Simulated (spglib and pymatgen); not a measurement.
An unreduced description of a crystal follows.

```cif
data_Al4CoGd2Ge2
_chemical_formula_sum 'Al4 Co1 Gd2 Ge2'
_space_group_name_H-M_alt 'P 1'
_space_group_IT_number 1
_cell_length_a 10.24272
_cell_length_b 19.62779
_cell_length_c 4.14751
_cell_angle_alpha 90.000
_cell_angle_beta 78.319
_cell_angle_gamma 163.362
loop_
_space_group_symop_operation_xyz
  'x, y, z'
loop_
_atom_site_label
_atom_site_type_symbol
_atom_site_fract_x
_atom_site_fract_y
_atom_site_fract_z
_atom_site_occupancy
Al1 Al 0.86718 0.05188 0.11784 1
Al2 Al 0.86718 0.42104 0.11784 1
Al3 Al 0.86718 0.55188 0.11784 1
Al4 Al 0.86718 0.92104 0.11784 1
Co1 Co 0.86718 0.48646 0.61784 1
Gd1 Gd 0.86718 0.30271 0.61784 1
Gd2 Gd 0.86718 0.67021 0.61784 1
Ge1 Ge 0.86718 0.14796 0.61784 1
Ge2 Ge 0.86718 0.82496 0.61784 1
```

What is the symmetry of this crystal? Give space group, standard cell and sites.

Tetragonal, point group 4/mmm, Pearson symbol tI18; the primitive cell holds 9 atoms. Sites, in one of the equivalent choices of origin:

Space group I4/mmm (No. 139); a = b = 4.1475 Å, c = 19.6278 Å, α = β = γ = 90.00°

| atom | site | symmetry | x | y | z |
|---|---|---|---|---|---|
| Gd | 4e | 4mm | 0.0000 | 0.0000 | 0.1837 |
| Al | 8g | 2mm. | 0.0000 | 0.5000 | 0.0654 |
| Co | 2a | 4/mmm | 0.0000 | 0.0000 | 0.0000 |
| Ge | 4e | 4mm | 0.0000 | 0.0000 | 0.3385 |

Coordinates from mp-1078369 of the Materials Project (computed, not measured). By spglib and pymatgen, symprec 0.01 Å.
